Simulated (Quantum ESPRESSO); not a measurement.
K$_{2}$ScTlBr$_{6}$, space group Fm-3m (No. 225):

```yaml
crystal:
  lattice:
    - [0.00000, 5.82103, 5.82103]
    - [5.82103, 0.00000, 5.82103]
    - [5.82103, 5.82103, 0.00000]
  atoms:
    - { symbol: K, position: [0.75000, 0.75000, 0.75000] }
    - { symbol: K, position: [0.25000, 0.25000, 0.25000] }
    - { symbol: Sc, position: [0.00000, 0.00000, 0.00000] }
    - { symbol: Tl, position: [0.50000, 0.50000, 0.50000] }
    - { symbol: Br, position: [0.77162, 0.22838, 0.22838] }
    - { symbol: Br, position: [0.22838, 0.77162, 0.77162] }
    - { symbol: Br, position: [0.22838, 0.77162, 0.22838] }
    - { symbol: Br, position: [0.77162, 0.22838, 0.77162] }
    - { symbol: Br, position: [0.22838, 0.22838, 0.77162] }
    - { symbol: Br, position: [0.77162, 0.77162, 0.22838] }
```
The cell comes from the Materials Project (a computed structure). It is K2ScTlBr6 in Fm-3m; whether this form has been observed was not checked. Stability against distortions was not tested. The run has no spin polarisation.

```tsv
site	Wyckoff letter	site symmetry
K	c	-43m
Sc	a	m-3m
Tl	b	m-3m
Br	e	4mm
```

Cores are frozen. Against all-electron runs on small test molecules, this scheme's |Vzz| missed by −5 % on Br.

### Question
Where does symmetry force the field gradient to vanish or to be axial, and what does a PBE PAW density (pw.x of a modified build of Quantum ESPRESSO, JTH datasets) with the all-electron reconstruction of Petrilli and co-workers give?

### Answer
| site | by symmetry | Vzz (a.u.) | η_Q |
|---|---|---|---|
| K | vanishes (cubic site) | 0 | – |
| Sc | vanishes (cubic site) | 0 | – |
| Tl | vanishes (cubic site) | 0 | – |
| Br | axial, η = 0 (an axis of order 3 or more) | 1.420 | 0.00 |
